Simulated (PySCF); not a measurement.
Gas-phase reaction: 4 vinylsilane + C4H8 (cis-2-butene) ⇌ 4 CH3SiH2 + 2 C4H6 (butadiene)

Computed with PySCF (xtb for GFN2) and rigid-rotor harmonic-oscillator thermochemistry at 1 bar. † marks an energy on the PBE0/def2-TZVP geometry and frequencies; other levels use their own. MP2 freezes the core. Open shells (unrestricted): CH3SiH2 (multiplicity 2); the rest are closed-shell singlets. GFN2 has no spin-polarisation term. CH3SiH2: computed as isolated molecules; such fragments, hydroxides, amides, oligomers or adducts are transient or little studied in the gas. MP2 isn't extrapolated to the basis-set limit.

```csv
level,"ΔH°(298 K), kJ"
BLYP/def2-TZVP†,374
GFN2-xTB,557
M06-2X/def2-TZVP†,?
MP2/def2-TZVPP†,?
PBE/def2-SVP,356
r2SCAN/def2-TZVP†,343
ωB97M-V/def2-TZVP†,?
```

What belongs in the gaps?


- M06-2X/def2-TZVP†, ΔH°(298 K), kJ: 390
- MP2/def2-TZVPP†, ΔH°(298 K), kJ: 412
- ωB97M-V/def2-TZVP†, ΔH°(298 K), kJ: 445
